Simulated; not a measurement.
Input and output of a self-consistent single point for BIr₂ (P1, 6 atoms in the cell) (unnamed code).

Computed with PBE (plane waves, PAW; the unnamed code).

```yaml
crystal:
  lattice:
    - [3.88712, 0.00000, 0.00000]
    - [0.00000, 3.88712, 0.00000]
    - [0.00000, 0.00000, 5.93115]
  atoms:
    - { symbol: Ir, position: [0.98121, 0.03095, 0.98080] }
    - { symbol: Ir, position: [0.49216, 0.49585, 0.01751] }
    - { symbol: Ir, position: [0.48922, 0.00293, 0.27504] }
    - { symbol: Ir, position: [0.00796, 0.50556, 0.72070] }
    - { symbol: B, position: [0.51250, 0.97459, 0.71053] }
    - { symbol: B, position: [0.01696, 0.49013, 0.29541] }
```

Reference input (self-consistent single point, DFT, PBE, plane waves, default PAW files): kpoints.mp_grid.grid = 8 8 5; hamiltonian.xc = pbe; hamiltonian.pseudopotentials = {kind: paw} (the program's default PAW files); scf.occupations.method = cold; scf.occupations.width = 0.05 eV. This run's input differs from it in these lines:

```diff
@@ -20,2 +20,3 @@
   occupations: { method: cold, width: 0.05 }
+  convergence: { dr2_threshold: 1.0e-01 eV }
 output:
```

Output (repeated stretches shortened):

```
SCF iter   1: F=—  HF=-48046.596992 eV  |F-HF|=—  |Δ(HF+E_count)|=         —  Δρ=9.83e-3  dr2=3.59e-2  ethr=1.77e-3  ⟨swp⟩=6.0  Hψ=25887  notcnv=0  defer=29
all-band conjugate gradients solve this SCF's bands
preconditioner: auto → Kerker (q_TF=auto, 2.643 Å⁻¹)
SCF iter   2: F=-48046.593643 eV  HF=-48046.597491 eV  |F-HF|=3.85e-3  |Δ(HF+E_count)|=   4.99e-4  S|Δr|=    0.00e0  Δρ=5.31e-3  dr2=1.29e-2  ethr=4.86e-5  ⟨swp⟩=7.5  Hψ=38242  notcnv=0
solved again in the potential of the output density, not every published eigenvalue holds within its bar: 6097 eigenvalues moved, the lowest at band 0 …
SCF 1 converged in 2 iterations: F = -48046.593643 eV  dr2 = 1.29e-2
Stability not checked (fill_not_monotonic)
Free energy (F): -48046.593643 eV
Internal energy: -48046.592924 eV  (E = F + TS)
E sigma→0 (E₀):  -48046.593403 eV
Entropy (-TS):   -0.000718 eV (-0.120 meV/atom)
Fermi energy:    17.066441 eV
--- Forces (eV/Å), atoms counted from 1 ---
  atom   1  Ir    -0.09709876    -1.61641227     0.50604811
  atom   2  Ir     0.12225961     1.06916942    -0.52517560
  atom   3  Ir    -0.30066840    -0.54038258     5.35483966
  atom   4  Ir    -0.15740751     1.60773015    -5.37637749
  atom   5  B      0.08358441    -0.36553890     0.15538832
  atom   6  B      0.34763187    -0.14897369    -0.11340985
--- Stress (GPa, compression-positive) ---
      -17.908257      -0.395348       0.590148
       -0.395196      -1.196880      -5.685855
        0.590226      -5.685766     -13.207474
  P = ⅓ Tr σ = -10.7709 GPa (-107.709 kbar)
  The stress holds the Pulay correction. Without it, at fixed plane waves, as pw.x and ABINIT print it: P = -10.8656 GPa
```

The run converged in 2 iterations. Against the reference run the free energy hardly moves (within 1 meV/atom), the pressure moves little (-10.75 to -10.77 GPa) and the largest force goes from 5.635 to 5.614 eV/Å.

The starting cell was generated: these elements placed on a structure prototype, without a prior relaxation; it need not be a known phase or ordering of this composition. Its atoms were displaced at random. Spin polarisation is off. With a pressure of about -11 GPa the cell is away from its equilibrium volume at this level. Forces in this geometry exceed 1 eV/Å. The unnamed code's pressure includes its estimate of the finite-basis (Pulay) stress.

Cost on one core of a shared machine: roughly 40 s.

Keys are those of the unnamed code.
